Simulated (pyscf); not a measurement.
HO–Si(OH)(OH)–OH + H₂N–Si(OH)(OH)–OH + H₂O → HO–Si(OH)(OH)–NH–Si(OH)(OH)–OH + H₂O + H₂O, a multi-bond step (singlet surface; O–Si, H–N, H–O broken, N–Si, H–O, H–O formed). Single points on ωB97X-D3(BJ)/def2-SVP structures (PySCF, gas phase). Energies in kcal/mol from the separated reactants.

Small-basis levels: PySCF, no dispersion term, spherical d functions. 

Question: In single points SVWN5/6-31G* puts the saddle at -36.8 kcal/mol and the reaction energy at +4.0 kcal/mol. Should these be trusted to within a few kcal/mol? Compare with ωB97M-D3(BJ)/def2-TZVP.

Answer: ωB97M-D3(BJ)/def2-TZVP gives ΔE‡ = 11.9 kcal/mol and ΔE = +8.3 kcal/mol. SVWN5/6-31G* lies 48.7 kcal/mol under it in the barrier and 4.4 kcal/mol under it in the reaction energy, so on this step it does not hold to within 3.0 kcal/mol. At SVWN5/6-31G* this geometry lies under one side, so its ΔE‡ may be no barrier of that level. ωB97M-D3(BJ)/def2-TZVP has limits of its own. On the reactant side the descent ends in an adduct with a N–Si contact, 6.6 kcal/mol under the separated species and 16.4 kcal/mol under the saddle at ωB97X-D3(BJ)/def2-TZVP. On the product side the descent ends in a bound adduct, 23.6 kcal/mol under the separated species and 27.2 kcal/mol under the saddle at ωB97X-D3(BJ)/def2-TZVP. What is counted as formed (N–Si) is already present as a longer contact in the reactant adduct; forming that adduct is a step of its own. At ωB97X-D3(BJ)/def2-TZVP the barrier from the zero used here is 9.8 kcal/mol. This is the saddle that the search found; another between the same sides may lie lower.
